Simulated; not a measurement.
# Stack of 1T-SnSSe under 1T-SnSe2, upper layer turned by 180° in a perpendicular field

What dipole does a perpendicular field induce in the stack of 1T-SnSSe under 1T-SnSe2, upper layer turned by 180°, and does the gap follow? A positive field points along +c.

Method: plane-wave DFT, PBE-D3(BJ), built-in PAW.

This is a report of a sequence of runs, with most program output left out.

### 1. Starting point

The cell holds 6 atoms: 3 Se, 2 Sn and 1 S. Its edges and angles: a = 3.828 Å, b = 3.827 Å, c = 45.408 Å, α = 90.0°, β = 90.0°, γ = 120.0°. Regions: layer 1: 1T-SnSSe, 3 atoms (1 Se, 1 Sn and 1 S); layer 2: 1T-SnSe2, 3 atoms (2 Se and 1 Sn). Vacuum lies along c.

### 2. Relaxation

The starting cell is a guess, so the in-plane lattice and the atoms are relaxed first, with the slab cut off from its images along the normal.

File input.yaml:

```yaml
crystal:
  lattice:
    - [3.8275, 0.0, 0.0]
    - [-1.91375, 3.314712233, 0.0]
    - [0.0, 0.0, 45.4083600638]
  atoms:
    - { symbol: Se, position: [0.6666666667, 0.3333333333, 0.4206273905] }
    - { symbol: Sn, position: [0.0, 0.0, 0.4460289647] }
    - { symbol: S, position: [0.3333333333, 0.6666666667, 0.465726377] }
    - { symbol: Se, position: [0.6666666667, 0.3333333333, 0.5328946253] }
    - { symbol: Sn, position: [0.3333333333, 0.6666666667, 0.5561336174] }
    - { symbol: Se, position: [0.0, 0.0, 0.5793726095] }
  periodic: [true, true, false]
kpoints:
  mp_grid: { grid: [12, 12, 1] }
hamiltonian:
  xc: pbe
  dispersion: d3bj
scf:
  occupations: { method: fermi_dirac, width: 0.05 }
  convergence: { dr2_threshold: 1.0e-09 }
relax:
  f_tol: 0.004
  max_steps: 90
  cell: {}
output:
  write_potential: true
  write_density: true
  volumetric_format: npy
```

Launch:

```sh
$ dft run input.yaml --threads 2 --pin off --max-ram 3072MiB --backend cpu --events-out ev --progress --plain --runs-dir out
```

It took 11 min on 2 threads of Arm Neoverse N1, shared host; peak memory 0.97 GiB; 22 min of CPU time.

Step by step:

| step | energy less that of the first step (eV) | largest force component (eV/Å) | volume (Å³) |
| --- | --- | --- | --- |
| 1 | 0.0000 | 5.7118 | 576.10 |
| 2 | -3.3326 | 3.2271 | 590.97 |
| 3 | -4.8545 | 1.4320 | 590.16 |
| 4 | -5.2652 | 0.3210 | 582.04 |
| 5 | -5.3671 | 0.1166 | 576.27 |
| 6 | -5.3904 | 0.1172 | 568.83 |
| 7 | -5.3953 | 0.0207 | 566.87 |
| 8 | -5.3963 | 0.0113 | 565.11 |
| 9 | -5.3963 | 0.0067 | 565.21 |
| 10 | -5.3963 | 0.0003 | 565.48 |
| 11* | -5.3957 | 0.0004 | 565.48 |

Relaxation steps marked * repeat the geometry before them on a plane-wave basis chosen anew for their cell, so energy and pressure can jump there.

The run keeps the 6 symmetry operations that it works with, so distortions that break them were not tested.

| cell as run | before | after | change |
| --- | --- | --- | --- |
| a (Å) | 3.828 | 3.792 | -0.9 % |
| b (Å) | 3.827 | 3.792 | -0.9 % |

The atoms that moved most (Å, along periodic axes as changes of fractional coordinates times the final cell, across vacuum about the mean position):

| atom | dx | dy | dz | length |
| --- | --- | --- | --- | --- |
| Se6 | 0.000 | 0.000 | 0.953 | 0.953 |
| Se1 | 0.000 | 0.000 | -0.885 | 0.885 |
| Sn2 | 0.000 | 0.000 | -0.434 | 0.434 |
| Sn5 | 0.000 | 0.000 | 0.400 | 0.400 |
| Se4 | 0.000 | 0.000 | -0.155 | 0.155 |
| S3 | 0.000 | 0.000 | 0.121 | 0.121 |

Final coordinates:

```cif
data_structure
_symmetry_space_group_name_H-M 'P 1'
_symmetry_Int_Tables_number 1
_cell_length_a 3.7920
_cell_length_b 3.7920
_cell_length_c 45.4084
_cell_angle_alpha 90.000
_cell_angle_beta 90.000
_cell_angle_gamma 120.000
_cell_volume 565.48
loop_
_atom_site_label
_atom_site_type_symbol
_atom_site_fract_x
_atom_site_fract_y
_atom_site_fract_z
_atom_site_occupancy
Se1 Se 0.66667 0.33333 0.40113 1
Sn2 Sn 0.00000 0.00000 0.43647 1
S3 S 0.33333 0.66667 0.46839 1
Se4 Se 0.66667 0.33333 0.52948 1
Sn5 Sn 0.33333 0.66667 0.56494 1
Se6 Se 0.00000 0.00000 0.60037 1
```

This step gave:

```
energy at zero smearing : -29361.4878 eV
```

The lattice constant a goes from 3.828 to 3.792 Å.

### 3. Atoms held, field 0, start network

A sawtooth potential applies the field, turning back in the middle of the vacuum. With the dipole correction the typed value is the field outside the slab. The induced dipole is small, so the SCF threshold is tight.

The cell differs from the one that the last finished run ended in (c 45.408 → 27.047 Å).

File input.yaml:

```yaml
crystal:
  lattice:
    - [3.7920484264, 0.0, 0.0]
    - [-1.8960242132, 3.2840102696, 0.0]
    - [0.0, 0.0, 27.0472465413]
  atoms:
    - { symbol: Se, position: [0.6666666667, 0.3333333333, 0.3327510616] }
    - { symbol: Sn, position: [0.0, 0.0, 0.3920819119] }
    - { symbol: S, position: [0.3333333333, 0.6666666667, 0.4456781496] }
    - { symbol: Se, position: [0.6666666667, 0.3333333333, 0.5482362277] }
    - { symbol: Sn, position: [0.3333333333, 0.6666666667, 0.6077755839] }
    - { symbol: Se, position: [0.0, 0.0, 0.6672489384] }
kpoints:
  mp_grid: { grid: [12, 12, 1] }
  band_path:
    path: [[0, 0, 0], [0.5, 0, 0], [0.33333333, 0.33333333, 0], [0, 0, 0]]
    npoints: 16
hamiltonian:
  xc: pbe
  dispersion: d3bj
scf:
  occupations: { method: fermi_dirac, width: 0.02585 }
  convergence: { dr2_threshold: 1.0e-10 }
efield:
  axis: 3
  dipole_correction: true
  ramp_position: 0.97
  ramp_width: 0.06
  amplitude: 0
output:
  dos: { projected: true, e_range: [-6, 5] }
  write_potential: true
  write_density: true
  volumetric_format: npy
  elf: true
```

Wall time 74 s (2 threads); peak memory 0.86 GiB.

This step gave:

```
dipole along the normal            : -0.01017 e·Å
gap along the path                 : 0.5823 eV
smallest direct gap along the path : 0.9384 eV
step between the vacuum levels     : 0.1477 eV
ionisation energy, upper face      : 5.898 eV
electron affinity, upper face      : 5.316 eV
ionisation energy, lower face      : 5.750 eV
gap, the smaller of path and mesh  : 0.5823 eV
```

Running mean over a fixed 2.7 Å (it still follows the layers) of the planar mean; the ramp of the sawtooth is left out. Table of electron's electrostatic potential energy less the Fermi level by z:

z (Å), electron's electrostatic potential energy less the Fermi level (eV) and a bar from the least value:
```
      3.5       5.45 ##############################
      4.0       5.45 ##############################
      4.5       5.45 ##############################
      5.0       5.45 ##############################
      5.5       5.44 ##############################
      6.0       5.41 #############################
      6.5       5.28 #############################
      7.0       4.69 ###########################
      7.5       3.41 #######################
      8.0       1.88 ##################
      8.5       0.12 #############
      9.0      -1.52 ########
      9.5      -2.51 ####
     10.0      -3.16 ##
     10.5      -3.70 #
     11.0      -3.90 
     11.5      -3.25 ##
     12.0      -2.14 ######
     12.5      -0.83 ##########
     13.0       0.29 #############
     13.5       0.89 ###############
     14.0       0.80 ###############
     14.5      -0.46 ###########
     15.0      -1.79 #######
     15.5      -2.58 ####
     16.0      -3.08 ###
     16.5      -3.24 ##
     17.0      -2.97 ###
     17.5      -2.40 #####
     18.0      -1.47 ########
     18.5       0.11 #############
     19.0       1.87 ##################
     19.5       3.42 #######################
     20.0       4.75 ###########################
     20.5       5.40 #############################
     21.0       5.55 ##############################
     21.5       5.59 ##############################
     22.0       5.59 ##############################
     22.5       5.60 ##############################
     23.0       5.60 ##############################
     23.5       5.60 ##############################
```

The density of states has structure finer than the step of the table below, so its rows give means over 0.2 eV, whole bins alone (the curve runs from -6 to 2.27 eV). Peaks (eV: height): -4.65: 6.41, -3.08: 7.36, -1.51: 14.1, -1.12: 9.81, -0.90: 8.96, -0.68: 10.6, 1.33: 8.46.

Density of states against energy, zero at the Fermi level of the run, which the smearing sets inside the gap; means over each step:

energy (eV), density of states (states/eV a cell) and a bar:
```
     -5.8        0.5 ##
     -5.6        0.0 
     -5.4        0.0 
     -5.2        0.0 
     -5.0        1.2 #####
     -4.8        2.8 ############
     -4.6        4.1 #################
     -4.4        3.2 #############
     -4.2        2.0 ########
     -4.0        2.7 ###########
     -3.8        3.0 ############
     -3.6        3.2 #############
     -3.4        3.9 ################
     -3.2        5.1 #####################
     -3.0        5.1 #####################
     -2.8        5.2 ######################
     -2.6        4.8 ####################
     -2.4        3.4 ##############
     -2.2        2.8 ############
     -2.0        3.4 ##############
     -1.8        4.3 ##################
     -1.6        5.6 #######################
     -1.4        7.2 ##############################
     -1.2        6.0 #########################
     -1.0        7.2 ##############################
     -0.8        6.9 #############################
     -0.6        4.5 ###################
     -0.4        2.0 ########
     -0.2        0.1 
      0.0        0.0 
      0.2        0.0 
      0.4        0.5 ##
      0.6        1.0 ####
      0.8        1.8 #######
      1.0        2.2 #########
      1.2        3.4 ##############
      1.4        4.1 #################
      1.6        3.4 ##############
      1.8        1.3 #####
      2.0        1.8 ########
```

Projected DOS per atom over height of the atomic layer and energy from the Fermi level. Layers: Se Sn S Se Sn Se from below.

Ten even steps from '_' (0.00 states/eV) to '@' (2.26 states/eV), each cell a mean:
```
______......
........::..
------::::::
............
____________
____________
____________
::__..**__++
**__==@@__%%
@@__**++__**
##__++--..==
--__--::..--
::..----::--
--::====::==
==--**--::--
::::--::..::
::..::::....
....::::::..
::::--::::..
__....______
____________
____________
```
Columns: height of the atomic layer (Å) from 9 to 18.0 (not evenly spaced); rows upwards: energy from the Fermi level (eV) from -5.96 to 2.23.

Electronic bands along the path, in eV, zero at the Fermi level of the run, which the smearing sets inside the gap:

| point | band 38 | band 39 | band 40 | band 41 | band 42 | band 43 | band 44 | band 45 |
| --- | --- | --- | --- | --- | --- | --- | --- | --- |
| Γ | -0.67 | -0.67 | -0.37 | -0.37 | 0.89 | 1.82 | 2.58 | 2.93 |
| halfway | -1.66 | -0.86 | -0.83 | -0.42 | 1.22 | 1.60 | 3.57 | 3.97 |
| M | -1.51 | -1.11 | -1.08 | -0.66 | 0.28 | 0.61 | 3.52 | 3.76 |
| halfway | -1.74 | -1.39 | -1.27 | -0.96 | 1.08 | 1.26 | 4.42 | 4.59 |
| K | -1.71 | -1.64 | -1.31 | -1.01 | 1.36 | 1.52 | 4.51 | 4.77 |
| halfway | -1.57 | -1.46 | -1.13 | -0.57 | 1.53 | 1.93 | 4.21 | 4.36 |
| Γ | -0.67 | -0.67 | -0.37 | -0.37 | 0.89 | 1.82 | 2.58 | 2.93 |

ELF in the ca plane at fractional y = 0.000, with atoms of Sn and Se within 0.2 Å of it. It is the smooth field of the valence electrons, not physical close to the nuclei.

Ten even steps from '0' (0.00) to '9' (0.75), each cell a mean:
```
00000000000000000001233100232100000000002589
00000000000000000112343322333210001222112589
00000000000000012456664333456531014665432468
00000000000000125789886323578862037898743345
00000000000000136899986312589972048999743332
00000000000000136899986323589972038999743333
00000000000000013678875333477751026787533357
00000000000000001234553333344320012343222479
00000000000000000001233201332100000010002589
00000000000000000000233000232000000000002688
```
Columns run along c (16.0 Å, from fractional 0.07 to 0.66 of the cell), rows up along a (3.8 Å). Atoms in or near the plane, at fractional coordinates: Sn at (0.39, 0.00).

Electrostatic potential energy in the ca plane at fractional y = 0.000, with atoms of Sn and Se within 0.2 Å of it. With pseudopotentials it is smooth inside the atoms' cores, unlike the true potential.

Ten even steps from '0' (-15 eV) to '9' (6 eV), each cell a mean:
```
99999999999999999998740799127899999999988730
99999999999999999998861021057899999998888761
99999999999999999988775322578899999888776776
99999999999999999987777777777889998777655567
99999999999999999876667888876789998656643357
99999999999999999986677777777789998766654467
99999999999999999987776545677899998877766677
99999999999999999998873100268899999988877764
99999999999999999998850375037899999999888750
99999999999999999998730999316899999999988730
```
Columns run along c (16.0 Å, from fractional 0.07 to 0.66 of the cell; values clipped at the 3rd and 97th percentile), rows up along a (3.8 Å). Atoms in or near the plane, at fractional coordinates: Sn at (0.39, 0.00).

Valence density in the ca plane at fractional y = 0.000, with atoms of Sn and Se within 0.2 Å of it. It is the smooth field of the valence electrons, not physical close to the nuclei.

Ten steps, logarithmic in the rise over the least value, from '0' (0 e/Å³) to '9' (14 e/Å³), each cell a mean:
```
00000000000000000000124798521000000000001235
00000000000000000001123565321000000000011124
00000000000000000011122232221100001111111122
00000000000000000012222111222210011222222211
00000000000000000112221111122211011233222211
00000000000000000112221111122211011222222211
00000000000000000011222222222110001122211122
00000000000000000001122344321100000111111123
00000000000000000000124687521000000000001134
00000000000000000000125899631000000000001236
```
Columns run along c (16.0 Å, from fractional 0.07 to 0.66 of the cell), rows up along a (3.8 Å). Atoms in or near the plane, at fractional coordinates: Sn at (0.39, 0.00).

The gap is 0.58 eV, with the valence edge 5.90 eV and the conduction edge 5.32 eV under the upper vacuum level.

### 4. Atoms held, field 0.1 V/Å

input.yaml: that of step 3 with these lines changed.

```diff
@@ -26,7 +26,6 @@
   dipole_correction: true
-  ramp_position: 0.97
-  ramp_width: 0.06
-  amplitude: 0
+  ramp_position: 0.9593
+  ramp_width: 0.0813
+  amplitude: 0.1
 output:
-  dos: { projected: true, e_range: [-6, 5] }
   write_potential: true
@@ -34,2 +33 @@
   volumetric_format: npy
-  elf: true
```

Elapsed: 81 s, on 2 threads; peak memory 0.75 GiB.

The dipole is 0.0628 e·Å, 0.0730 e·Å from its value without field, and the gap 0.549 eV.

### 5. Single point, field -0.1 V/Å

input.yaml: that of step 4 with these lines changed.

```diff
@@ -28,3 +28,3 @@
   ramp_width: 0.0813
-  amplitude: 0.1
+  amplitude: -0.1
 output:
```

Run time: 79 s. Hardware: 2 threads; peak memory 0.76 GiB; 2.6 min of CPU time.

The dipole is -0.0831 e·Å, -0.0729 e·Å from its value without field, and the gap 0.611 eV.

### 6. Response, atoms held

This step: plane-wave DFT, PBE-D3(BJ), built-in PAW; response to a field along the normal, atoms held.

The dipoles give the slope, and the difference of two potentials shows where the field is screened.

This step gave:

```yaml
equivalent_conductor_thickness_p_eps_0ae: 10.60 Å
distance_between_the_outer_atoms: 9.047 Å
```

The dipole of the cell by applied field:

| applied field (V/Å) | dipole of the cell (e·Å) |
| --- | --- |
| -0.1000 | -0.0831 |
| 0.0000 | -0.0102 |
| 0.1000 | 0.0628 |

Local field over the applied field, running mean. From the potentials at -0.1 and 0.1 V/Å; running mean over 2.8 Å. The local field over applied field by z:

z (Å), local field over applied field and a bar:
```
      4.5      0.998 ##############################
      5.0      0.995 ##############################
      5.5      0.985 ##############################
      6.0      0.959 #############################
      6.5      0.898 ###########################
      7.0      0.784 #######################
      7.5      0.633 ###################
      8.0      0.467 #############
      8.5      0.303 ########
      9.0      0.171 ####
      9.5      0.091 ##
     10.0      0.054 #
     10.5      0.043 
     11.0      0.052 #
     11.5      0.078 #
     12.0      0.109 ##
     12.5      0.138 ###
     13.0      0.158 ####
     13.5      0.163 ####
     14.0      0.147 ###
     14.5      0.114 ##
     15.0      0.081 #
     15.5      0.057 #
     16.0      0.040 
     16.5      0.034 
     17.0      0.050 
     17.5      0.085 ##
     18.0      0.161 ####
     18.5      0.288 ########
     19.0      0.451 #############
     19.5      0.617 ##################
     20.0      0.771 #######################
     20.5      0.888 ###########################
     21.0      0.955 #############################
     21.5      0.983 ##############################
     22.0      0.994 ##############################
     22.5      0.998 ##############################
```

The induced electron density oscillates, so the rows of the table below give means over windows of 3.1 Å about each position, cut where the curve ends. Its maxima inside the range that stand out by 2 % of the span (Å: e/Å³ per V/Å): 8.0: 0.00354, 11.1: 7.6e-4, 13.9: 0.00123, 17.0: 9.6e-4. Its minima: 10.0: -9.1e-4, 12.8: -0.00126, 15.8: -9.8e-4, 19.0: -0.00353.

Electrons, planar mean, per unit field. The induced electron density by z; means over each step:

z (Å), induced electron density (e/Å³ per V/Å) and a bar from the least value:
```
     5.64    0.00027 #################
     8.74    0.00139 ##############################
    11.84   -0.00035 ##########
    14.94    0.00031 #################
    18.04   -0.00117 
    21.14   -0.00044 #########
```

The smaller of the gaps on the path and on the k-mesh, counted as 0 under 0.03 eV. Gap against applied field:

| applied field (V/Å) | gap (eV) |
| --- | --- |
| -0.1000 | 0.611 |
| 0.0000 | 0.582 |
| 0.1000 | 0.549 |

By hand: between -0.1 and 0.1 V/Å the dipole changes by 0.1460 e·Å, a slope of 0.7298 e·Å²/V. A perfect conductor of thickness t has p = ε₀AEt, so t = 180.95 × 0.7298 / 12.453 = 10.60 Å (e/ε₀ = 180.95 V·Å, A in Å²).

The induced dipole is that of a conductor 10.60 Å thick.

### 7. Outcome

```json
{
 "gap without field": "0.582 eV",
 "ionisation energy, upper face": "5.90 eV",
 "electron affinity, upper face": "5.32 eV",
 "step between the vacuum levels": "0.148 eV",
 "equivalent conductor thickness, atoms held": "10.6 Å"
}
```

What this shows: The induced dipole equals that of a perfect conductor 10.60 Å thick, while the outer atoms lie 9.05 Å apart; an out-of-plane ε follows only once a thickness t is chosen, by 1 − 1/ε = 10.60 Å / t. The two faces differ: the vacuum level above lies 0.15 eV higher than the one below. The gap goes from 0.58 eV to 0.61 eV at -0.1 V/Å. Semilocal functionals give gaps that are too small, and excitons are not included. Spin-orbit coupling is left out, which matters for the bands of elements this heavy.

[Logs are printed without paths, hosts, clocks, repeated set-up lines and the standing remarks that a program may print on its own settings, such as how far it seeks lower states.]

[Hosts, paths, dates, database ids (printed as entryN), source tags and the programs' standing remarks are cut or masked in the printed files.]

[Maps of the electrostatic potential energy from the program leave out the sawtooth potential of an applied field or a dipole correction, so their vacuum need not be flat; planar profiles and work functions include it.]

[The density of states shown here was stored with 400 of the rows of the run's finer table, so its peaks can read low, often by over a quarter, or be missed, and its means over a window can be off by a tenth or more.]
